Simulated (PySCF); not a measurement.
Gas-phase reaction: 2 GeHCl + 2 HCl ⇌ GeHCl3 + GeH3Cl

Method: PySCF energies plus ideal-gas RRHO corrections (1 bar). † marks an energy on the PBE0/def2-TZVP geometry and frequencies; other levels use their own. MP2 and CCSD(T) freeze the core. 6-31G* has spherical d functions here. All species are closed-shell singlets. B3LYP is the form with VWN-RPA correlation. Ge: all electrons, no relativistic terms. GeHCl: computed as isolated molecules; such fragments, hydroxides, amides, oligomers or adducts are transient or little studied in the gas. MP2 isn't extrapolated to the basis-set limit; its ΔH°(298 K) is -392.5 kJ in def2-SVP and -397.9 kJ in def2-TZVPP. CCSD(T) isn't extrapolated to the basis-set limit; its ΔH°(298 K) is -351.3 kJ in def2-SVP and -364.4 kJ in def2-TZVPP. The harmonic model lacks anharmonicity and excited electronic states, which grow with temperature; levels with a mode under 35 cm⁻¹ are left out.

```
level                ΔE electronic, kJ  ΔH°(298 K), kJ  ΔS°(298 K), J/K  ΔG°(2000 K), kJ
-------------------  -----------------  --------------  ---------------  ---------------
B3LYP/6-31G*                      -323            -308             -308              282
BLYP/def2-TZVP†                   -275            -260             -309              333
CCSD(T)/def2-TZVPP†               -379            -364             -309              229
HF/6-31G*                         -364            -348             -312              256
HF/def2-TZVP†                     -362            -347             -309              246
M06-2X/def2-TZVP†                 -388            -373             -309              220
MP2/def2-TZVPP†                   -413            -398             -309              195
PBE/def2-TZVP†                    -337            -322             -309              271
PBE0/def2-SVP†                    -383            -368             -309              225
r2SCAN/def2-TZVP†                 -392            -377             -309              216
LDA/def2-TZVP†                    -409            -394             -309              199
```
ΔH° is lowest at MP2/def2-TZVPP† and highest at BLYP/def2-TZVP†. No reference value is set beside these.
